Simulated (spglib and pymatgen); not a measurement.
This cell was written in a non-standard basis with a shifted origin.

```xyz
6
Lattice="0.0000 7.2192 -7.5602 -4.4150 0.0000 7.5602 2.2075 -3.6096 3.7801" Properties=species:S:1:pos:R:3 pbc="T T T"
Au     0.5216    -3.0242     5.9098
Au    -3.8934     1.2256     5.9099
Ge    -1.6859     1.4368     4.5657
Ge     0.5216     0.3741     0.7856
Na    -1.6859    -0.8993     6.6143
Na     0.5216    -0.8993     3.7591
```

Q: Determine the space group and list the independent atoms.

A: Orthorhombic, point group mm2, Pearson symbol oI12; the primitive cell holds 6 atoms. Sites, in one of the equivalent choices of origin:

Space group Imm2 (No. 44); a = 4.415 Å, b = 7.219 Å, c = 7.560 Å, α = β = γ = 90.00°

```tsv
atom	site	symmetry	x	y	z
Na	2b	mm2	0.5000	0.0000	0.2163
Na	2a	mm2	0.0000	0.0000	0.5940
Ge	4d	m..	0.0000	0.3236	0.3230
Au	4d	m..	0.0000	0.2057	0.0008
```

Structure: Materials Project mp-9249, relaxed with DFT. By spglib and pymatgen, symprec 0.01 Å.
